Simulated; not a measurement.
Worked example: self-consistent single point of CuAu (P4/mmm, 2 atoms in the cell) in the unnamed code

Level of theory: PBE, PAW files (plane waves; the unnamed code).

Input:

Input for the unnamed code:
```yaml
crystal:
  lattice:
    - [2.858112, 0.000000, 0.000000]
    - [0.000000, 2.858112, 0.000000]
    - [0.000000, 0.000000, 3.590922]
  atoms:
    - { symbol: Cu, position: [0.500000, 0.500000, 0.500000] }
    - { symbol: Au, position: [0.000000, 0.000000, 0.000000] }
basis:
  ecutwfc: 30.9 Ry
kpoints:
  mp_grid:
    grid: [8, 8, 6]
hamiltonian:
  xc: pbe
  pseudopotentials:
    paw: { folder: ./paw }
    kind: paw
scf:
  occupations:
    method: fermi_dirac
    width: 0.0073 Ry
output:
  forces: true
  eigenvalues: true
  stress: true
```

The program printed (abridged):

```
WARN dft: RAYON_NUM_THREADS=1 ignored (pool sized by the plan → 1); use --threads N
Pseudopotentials: kind: paw
Pseudopotential: Cu, paw, valence charge 19
Pseudopotential: Au, paw, valence charge 19
Crystal: 2 atoms, lattice volume = 29.334 Å³
Basis set: ecut = 420.4159175005146 eV, 577 PW (Γ), exchange–correlation on 40×40×50 points (8 copies of the dense FFT grid, shifted against one another)
Bands: 23, of which v1, the nominal top of the filled ones, is band 19 counted from 1 (18 counted from 0)
Symmetry: 16 space group operations
Space group: P4/mmm (ITA 123), of the structure as read, at distance tolerance 3.1e-5 Å
k-points: 60 of 384
Initial density: superposition of atomic densities (chi_scale 0.1, normalization cell, long waves kept (reshape's long-wave potential 0.00 eV rms))
Initial wavefunctions: pseudopotential atomic-orbital guess
Eigensolver: davidson
Functional: x = pbe(κ = 0.804, μ = 0.2195149727645171), c = pbe(β = 0.06672455060314922)
SCF iter   1: F=—  HF=-19779.445889 eV  |F-HF|=—  |Δ(HF+E_count)|=         —  Δρ=1.89e-1  dr2=1.45e1  ethr=3.10e-3  ⟨swp⟩=4.2  Hψ=4992  notcnv=0
all-band conjugate gradients solve this SCF's bands
preconditioner: auto → Kerker (q_TF=auto, 2.849 Å⁻¹)
SCF iter   2: F=—  HF=-19776.821596 eV  |F-HF|=—  |Δ(HF+E_count)|=    2.62e0  Δρ=8.96e-2  dr2=1.39e0  ethr=3.10e-3  ⟨swp⟩=3.0  Hψ=3346  notcnv=0  defer=3
SCF iter   3: F=—  HF=-19776.491166 eV  |F-HF|=—  |Δ(HF+E_count)|=   3.30e-1  Δρ=2.76e-2  dr2=4.02e-1  ethr=3.10e-3  ⟨swp⟩=2.0  Hψ=2589  notcnv=0  defer=3
SCF iter   4: F=—  HF=-19776.487406 eV  |F-HF|=—  |Δ(HF+E_count)|=   3.76e-3  Δρ=2.37e-2  dr2=9.29e-2  ethr=1.06e-3  ⟨swp⟩=2.5  Hψ=2037  notcnv=0  defer=3
SCF iter   5: F=—  HF=-19776.492246 eV  |F-HF|=—  |Δ(HF+E_count)|=   4.84e-3  Δρ=5.21e-3  dr2=5.10e-3  ethr=2.45e-4  ⟨swp⟩=2.0  Hψ=2386  notcnv=0  defer=3
SCF iter   6: F=—  HF=-19776.495462 eV  |F-HF|=—  |Δ(HF+E_count)|=   3.22e-3  Δρ=2.34e-3  dr2=1.45e-3  ethr=1.34e-5  ⟨swp⟩=2.0  Hψ=1840  notcnv=0  defer=3
SCF iter   7: F=—  HF=-19776.496450 eV  |F-HF|=—  |Δ(HF+E_count)|=   9.88e-4  Δρ=5.57e-4  dr2=1.50e-4  ethr=3.81e-6  ⟨swp⟩=2.0  Hψ=2036  notcnv=0  defer=3
SCF iter   8: F=—  HF=-19776.496444 eV  |F-HF|=—  |Δ(HF+E_count)|=   6.52e-6  Δρ=1.88e-4  dr2=1.16e-5  ethr=3.93e-7  ⟨swp⟩=2.3  Hψ=2091  notcnv=0  defer=3
SCF iter   9: F=—  HF=-19776.496453 eV  |F-HF|=—  |Δ(HF+E_count)|=   9.58e-6  Δρ=3.89e-5  dr2=6.41e-7  ethr=3.06e-8  ⟨swp⟩=2.3  Hψ=1941  notcnv=0  defer=3
SCF iter  10: F=-19776.496453 eV  HF=-19776.496453 eV  |F-HF|=1.73e-9  |Δ(HF+E_count)|=   1.30e-7  Δρ=1.05e-5  dr2=2.68e-8  ethr=2.63e-10  ⟨swp⟩=5.2  Hψ=5913  notcnv=0
SCF 1 converged in 10 iterations: F = -19776.496453 eV  dr2 = 2.68e-8
SCF converged after 10 iterations
Free energy (F): -19776.496453 eV
Harris-Foulkes:  -19776.496453 eV  (|F-HF|=1.73e-9)
Internal energy: -19776.475711 eV  (E = F + TS)
E sigma→0 (E₀):  -19776.486082 eV
Entropy (-TS):   -0.020742 eV (-10.371 meV/atom)
Fermi energy:    18.544814 eV
--- Per-component energies (eV) ---
  E_band       = -571.224989
  E_kinetic    = 837.917299
  E_local      = -6371.458795  (includes V_loc(G=0)·N_el)
  E_nonlocal   = 991.903209
  E_hartree    = 2731.059563
  E_xc         = -284.023087
  E_vxc        = -350.237322  (∫ρ·V_xc dr)
  E_paw        = -11548.736587  (= ΣΔE_a)
  E_vpaw       = -1141.477467  (= ΣTr[D̂ρ^β])
  E_aug_tail   = 0.002495  (compensation charges beyond the density's cutoff)
  E_ewald      = -6133.139808
  E_smearing   = -0.020742  (= −TS)
  E_closure    = -0.000000  (closes the sum)
  Σ components = -19776.496453   (vs F -19776.496453, Δ=0.00e0)
--- Forces (eV/Å), atoms counted from 1 ---
  atom   1  Cu     0.00000000     0.00000000     0.00000000
  atom   2  Au    -0.00000000     0.00000000     0.00000000
  max |Σ_I F_I| component: 1.01e-28 eV/Å
--- Stress (GPa, compression-positive) ---
        4.020422       0.000000       0.000000
        0.000000       4.020422       0.000000
        0.000000       0.000000       3.044366
  P = ⅓ Tr σ = 3.6951 GPa (36.951 kbar)
  The stress holds the Pulay correction. Without it, at fixed plane waves, as pw.x and ABINIT print it: P = 3.5874 GPa
--- Band table (eV; the first three rows and the last of 60) ---
  k-point 0: bands = ["-93.6788", "-87.2623", "-51.0686", "-51.0579", "-51.0579", "-38.6086", "-38.5548", "-38.5548", "8.8772", "12.1449", "12.2594", "14.5206", "14.5206", "15.4684", "15.8828", "16.5298", "16.9218", "17.1362", "17.1362", "21.2981", [...]
  k-point 1: bands = ["-93.6788", "-87.2623", "-51.0687", "-51.0579", "-51.0579", "-38.6105", "-38.5547", "-38.5547", "9.2347", "12.2179", "12.3845", "14.5768", "14.5768", "15.5303", "15.7788", "16.4473", "16.8511", "16.9173", "16.9173", "19.4368", [...]
  k-point 2: bands = ["-93.6788", "-87.2623", "-51.0689", "-51.0578", "-51.0578", "-38.6142", "-38.5546", "-38.5546", "10.1677", "12.3774", "12.6664", "14.7208", "14.7208", "15.5570", "15.6792", "16.1171", "16.4750", "16.4750", "16.6846", "16.9056", [...]
  k-point 59: bands = ["-93.6771", "-87.2530", "-51.0711", "-51.0711", "-51.0666", "-38.6722", "-38.6722", "-38.5931", "12.1768", "12.8929", "12.8929", "15.1365", "15.4096", "15.4096", "15.5273", "16.4929", "16.8153", "16.9136", "23.6816", [...]
```

The run converged in 10 iterations.

The starting cell comes from a database of computed structures (which also holds hypothetical and non-ambient phases and stackings), without a prior relaxation at this level. Its lattice was rescaled by a random factor within 2.5 % of one. Spin-orbit coupling is off. Spin polarisation is off. With a pressure of about 4 GPa the cell is away from its equilibrium volume at this level. The unnamed code's pressure includes its estimate of the finite-basis (Pulay) stress.
